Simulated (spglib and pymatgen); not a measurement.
```
CELL_PARAMETERS angstrom
      5.80688     0.00000     0.00000
      0.00000     4.17633     0.00000
      0.00000     0.00000     7.96790
ATOMIC_POSITIONS crystal
  Sb 0.21775 0.75000 0.39226
  Sb 0.78225 0.25000 0.60774
  Sb 0.28225 0.25000 0.89226
  Sb 0.71775 0.75000 0.10774
  Rh 0.65881 0.75000 0.43027
  Rh 0.34119 0.25000 0.56973
  Rh 0.84119 0.25000 0.93027
  Rh 0.15881 0.75000 0.06973
  Rh 0.53858 0.75000 0.80120
  Rh 0.46142 0.25000 0.19880
  Rh 0.96142 0.25000 0.30120
  Rh 0.03858 0.75000 0.69880
```

Give the reciprocal lattice vectors (with 2π) and the volume of the Brillouin zone.

rows in 1/Å:
```
1.0820  0.0000  0.0000
0.0000  1.5045  0.0000
0.0000  0.0000  0.7886
```

Zone volume 1.284 Å⁻³.

Reduce the Γ-centred 4×6×4 Monkhorst–Pack mesh by symmetry and time reversal: how many points are left?

36 of 96.

The structure is the DFT-relaxed one (GGA, GGA+U or r2SCAN) of Materials Project entry mp-21359. By spglib and pymatgen, symprec 0.01 Å.
